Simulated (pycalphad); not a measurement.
All values are pycalphad results on the COST 507 light-alloy database (1999) (1 atm), not direct measurements. No gas phase is included, though pure Mg would boil below 1227 °C. These are 1990s assessments: newer ones move some temperatures and phases. Diffusion is slow at the low end, where real alloys seldom reach equilibrium.

Molar enthalpy of Cu-0.8Mg (at.%) in equilibrium (SER reference):

```json
[
 {"T (°C)": "1227", "H (kJ/mol)": "46.66", "phases": "LIQUID"},
 {"T (°C)": "1147", "H (kJ/mol)": "44.15", "phases": "LIQUID"},
 {"T (°C)": "1107", "H (kJ/mol)": "42.89", "phases": "LIQUID"},
 {"T (°C)": "1067", "H (kJ/mol)": "34.67", "phases": "FCC_A1 + LIQUID"},
 {"T (°C)": "987", "H (kJ/mol)": "26.26", "phases": "FCC_A1"},
 {"T (°C)": "947", "H (kJ/mol)": "25.08", "phases": "FCC_A1"},
 {"T (°C)": "907", "H (kJ/mol)": "23.91", "phases": "FCC_A1"},
 {"T (°C)": "827", "H (kJ/mol)": "21.58", "phases": "FCC_A1"},
 {"T (°C)": "747", "H (kJ/mol)": "19.28", "phases": "FCC_A1"},
 {"T (°C)": "667", "H (kJ/mol)": "16.99", "phases": "FCC_A1"},
 {"T (°C)": "587", "H (kJ/mol)": "14.74", "phases": "FCC_A1"},
 {"T (°C)": "507", "H (kJ/mol)": "12.52", "phases": "FCC_A1"},
 {"T (°C)": "427", "H (kJ/mol)": "10.32", "phases": "FCC_A1"},
 {"T (°C)": "347", "H (kJ/mol)": "8.16", "phases": "FCC_A1"},
 {"T (°C)": "267", "H (kJ/mol)": "6.03", "phases": "FCC_A1"},
 {"T (°C)": "187", "H (kJ/mol)": "3.93", "phases": "FCC_A1"},
 {"T (°C)": "107", "H (kJ/mol)": "1.84", "phases": "FCC_A1 + LAVES_C15"}
]
```

Cooling from 1107 °C to 987 °C, across the freezing range, releases 16.6 kJ/mol, or 263 J/g. The slope is 31 J/(mol K) in the liquid and 29 J/(mol K) just below the solidus, where it includes any heat of precipitation. Liquidus 1076 °C, solidus 995 °C. Changes were sought between steps of 40 K, so a narrower field can be missed.

Database names, with the compositions (at.%) that they take in these runs: LAVES_C15: Cu 67 Mg 33. FCC_A1 is fcc.
